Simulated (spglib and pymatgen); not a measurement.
**NaZrCuS$_{3}$ in Cmcm**

```cif
data_Cu4Na4S12Zr4
_chemical_formula_sum 'Na4 Zr4 Cu4 S12'
_space_group_name_H-M_alt 'Cmcm'
_space_group_IT_number 63
_space_group_name_Hall '-C 2c 2'
_cell_length_a 3.71165
_cell_length_b 13.10852
_cell_length_c 9.80788
_cell_angle_alpha 90.000
_cell_angle_beta 90.000
_cell_angle_gamma 90.000
loop_
_atom_site_label
_atom_site_type_symbol
_atom_site_symmetry_multiplicity
_atom_site_Wyckoff_symbol
_atom_site_fract_x
_atom_site_fract_y
_atom_site_fract_z
_atom_site_occupancy
Na1 Na 4 c 0.00000 0.24916 0.75000 1
Zr1 Zr 4 a 0.00000 0.00000 0.00000 1
Cu1 Cu 4 c 0.00000 0.47034 0.25000 1
S1 S 4 c 0.00000 0.07803 0.25000 1
S2 S 8 f 0.00000 0.36941 0.06009 1
```

Task: Describe the stacking of atomic layers parallel to (010) and the surface mesh of an ideal cut.

Result: Surface mesh 3.712 Å × 9.808 Å, angle 90.0°, area 36.40 Å². The stacking repeats (up to a lateral shift) every 6.554 Å. Layers (atoms within 0.1 Å grouped), per mesh:

```tsv
layer	height (Å)	atoms	gap to next (Å)
1	0.00	S2	0.69
2	0.69	S	0.63
3	1.32	Cu	0.39
4	1.71	Zr2	0.39
5	2.10	Cu	0.63
6	2.73	S	0.69
7	3.42	S2	1.57
8	4.99	Na2	1.57
```

The structure is the DFT-relaxed one (GGA, GGA+U or r2SCAN) of Materials Project entry mp-9107. By spglib and pymatgen, symprec 0.01 Å.
